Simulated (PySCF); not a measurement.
Ligands exchanged one at a time, Al H-SiH3. All species are isolated molecules in the gas phase. Strings in code marks are SMILES.

The S1–T1 gap (TDA) from two functionals at the same geometries (B3LYP-D3(BJ)/def2-TZVP), both in PySCF: PBE-D3(BJ)/def2-TZVP and B3LYP-D3(BJ)/def2-TZVP. B3LYP has the VWN-RPA correlation part, as in Gaussian. Excitations are Tamm–Dancoff values on a coarser integration grid. The basis has no diffuse functions, so Rydberg states are missing or too high.

```csv
species,PBE-D3(BJ)/def2-TZVP (eV),B3LYP-D3(BJ)/def2-TZVP (eV)
1 of 3 H replaced by SiH3 (`[AlH2][SiH3]`),0.64,0.63
2 of 3 H replaced by SiH3 (`[SiH3][AlH][SiH3]`),0.58,0.57
3 of 3 H replaced by SiH3 (`[SiH3][Al]([SiH3])[SiH3]`),0.51,0.51
```

Over these rows, drawn at random from the members with no instability flagged (it was tested for open shells, ions and some series alone), PBE minus B3LYP-D3(BJ): mean +0.01 eV, from 0.00 eV to +0.01 eV.
